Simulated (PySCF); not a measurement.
Gas-phase reaction: 3 CH4 → C3H6 (cyclic) + 3 H2

Energies from PySCF, thermal terms from the rigid-rotor harmonic-oscillator model, ideal gas at 1 bar. The comparison is the NASA 1993 polynomial table, which mixes measured and estimated data. † marks an energy on the PBE0/def2-TZVP geometry and frequencies; other levels use their own. All species are closed-shell singlets. B3LYP is the form with VWN-RPA correlation. The harmonic model lacks anharmonicity and excited electronic states, which grow with temperature; levels with a mode under 35 cm⁻¹ are left out.

```tsv
level	ΔH°(298 K), kJ	minus table	ΔG°(1000 K), kJ
table	277.1	-	187.2
B3LYP/def2-TZVP†	290.3	13.2	201.0
M06-2X/def2-TZVP†	256.9	-20.2	167.7
PBE/def2-TZVP†	270.8	-6.3	181.5
PBE0/def2-SVP†	287.9	10.8	198.7
PBE0/def2-TZVP	282.3	5.2	193.0
LDA/def2-TZVP†	274.6	-2.5	185.4
ωB97M-V/def2-TZVP†	276.2	-0.9	186.9
```
